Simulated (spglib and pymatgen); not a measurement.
## Zr4NiP: one structure

```
CELL_PARAMETERS angstrom
      6.48256     0.00000     0.00000
      0.00000     6.48256     0.00000
      0.00000     0.00000     5.35538
ATOMIC_POSITIONS crystal
  Zr 0.16146 0.66161 0.50000
  Zr 0.83854 0.33839 0.50000
  Zr 0.33839 0.16146 0.50000
  Zr 0.66161 0.83854 0.50000
  Zr 0.16146 0.33839 0.00000
  Zr 0.83854 0.66161 0.00000
  Zr 0.33839 0.83854 0.00000
  Zr 0.66161 0.16146 0.00000
  Ni 0.00000 0.00000 0.25000
  Ni 0.00000 0.00000 0.75000
  P  0.50000 0.50000 0.25000
  P  0.50000 0.50000 0.75000
```

Problem. Convert this structure to an XYZ file.

Solution. 
```xyz
12
Lattice="6.4826 0.0000 0.0000 0.0000 6.4826 0.0000 0.0000 0.0000 5.3554" Properties=species:S:1:pos:R:3 pbc="T T T"
Zr     1.0467     4.2889     2.6777
Zr     5.4359     2.1936     2.6777
Zr     2.1936     1.0467     2.6777
Zr     4.2889     5.4359     2.6777
Zr     1.0467     2.1936     0.0000
Zr     5.4359     4.2889     0.0000
Zr     2.1936     5.4359     0.0000
Zr     4.2889     1.0467     0.0000
Ni     0.0000     0.0000     1.3388
Ni     0.0000     0.0000     4.0165
P      3.2413     3.2413     1.3388
P      3.2413     3.2413     4.0165
```

Coordinates from mp-1103567 of the Materials Project (computed, not measured). (spglib and pymatgen; tolerance 0.01 Å.)
